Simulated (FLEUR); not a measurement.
FLEUR run on Zr (P6_3/mmc, 4 atoms in the cell): self-consistent single point.

Method of the run: PBE, all-electron FLAPW (FLEUR), scalar-relativistic valence with spin-orbit coupling in second variation (FLEUR).

```
Zr
1.0
    3.22393     0.00000     0.00000
   -1.61197     2.79201     0.00000
    0.00000     0.00000    10.37302
Zr
4
Direct
  0.00000   0.00000   0.00000
  0.00000   0.00000   0.50000
  0.33333   0.66667   0.25000
  0.66667   0.33333   0.75000
```

Reference input (self-consistent single point, DFT, PBE, all-electron FLAPW (FLEUR), scalar-relativistic valence): Kmax = 3.8 1/bohr; GmaxXC = 13.3 1/bohr; xcFunctional = pbe; jspins = 1; l_soc = F; mode = gauss; fermiSmearingEnergy = 0.00367493 Htr; mesh (inpgen div1-3) = 11 11 3; inpgen gamma flag = false; Gmax = 13.3 1/bohr; numbands = 0; maxIterBroyd = 99. This run's input differs from it in these lines:

```diff
@@ -17,2 +17,3 @@
 &kpt div1=11 div2=11 div3=3 /
+&soc 0.0 0.0 /
 &end /
@@ -30,5 +31,5 @@
       <magnetism jspins="1"/>
-      <soc l_soc="F" theta="0.0" phi="0.0" spav="F"/>
+      <soc l_soc="T" theta="0.0" phi="0.0" spav="F"/>
       <expertModes spex="0" secvar="F"/>
-      <geometryOptimization l_f="T" forcealpha="1.0" forcemix="BFGS" epsdisp="0.00001" epsforce="0.00001"/>
+      <geometryOptimization l_f="F" forcealpha="1.0" forcemix="BFGS" epsdisp="0.00001" epsforce="0.00001"/>
       <ldaU l_linMix="F" mixParam="0.05" spinf="1.0"/>
```

The program printed (abridged):

```
 Iteration:     1   Distance:       4.26896386 me/bohr^3
 Iteration:     2   Distance:       3.92771538 me/bohr^3
 Iteration:     3   Distance:       1.82509202 me/bohr^3
 Iteration:     4   Distance:       1.26331670 me/bohr^3
 Iteration:     5   Distance:       1.56343809 me/bohr^3
   [... 7 lines left out ...]
 Iteration:    13   Distance:       0.00020282 me/bohr^3
 Iteration:    14   Distance:       0.00018750 me/bohr^3
 Iteration:    15   Distance:       0.00001119 me/bohr^3
 Iteration:    16   Distance:       0.00000470 me/bohr^3
 Run finished successfully
 Stop message:
   all done

[file out, last iteration]
             iter=     16
[...]
          total density-effective poten   -2.3392392192E+04
          total charge density-energy d   -4.5737424019E+02
 Updated energy parameters for spin:           1
[...]
 fermi energy and band-weighting factors:
   [... 16 lines left out ...]

[...]
FERMIE:
          first approx. to ef    (T=0)  :   0.382185 htr   (energy of the highest occ. eigenvalue)
          number of occ. states  (T=0)  :       2012
          first approx. to seigv (T=0)  : -40.979258 htr
          sum of weights of occ. states :  48.000000
          sum of semicore charge        :   0.000000 e
          fermi energy=   0.38191 har   work function= -10.39224 ev
          number of valence electrons=  96.00000
   [... lines left out ...]
     k-point=   15
   [... 7 lines left out ...]
     k-point=   16
   [... 7 lines left out ...]
     k-point=   17
   [... 7 lines left out ...]
     k-point=   18
   [... 7 lines left out ...]
     k-point=   19
   [... 7 lines left out ...]
     k-point=   20
   [... 7 lines left out ...]
     k-point=   21
   [... 7 lines left out ...]
     k-point=   22
   [... 7 lines left out ...]
     k-point=   23
   [... 6 lines left out ...]
```

The run converged in 16 iterations. 

The starting cell was generated: these elements placed on a structure prototype, without a prior relaxation; it need not be a known phase or ordering of this composition. Its lattice was rescaled by a random factor within 2.5 % of one. Values depend on the basis (sphere radii, cutoffs, local orbitals), which need not be converged.

Cost on one core of a shared machine: roughly 3 min.
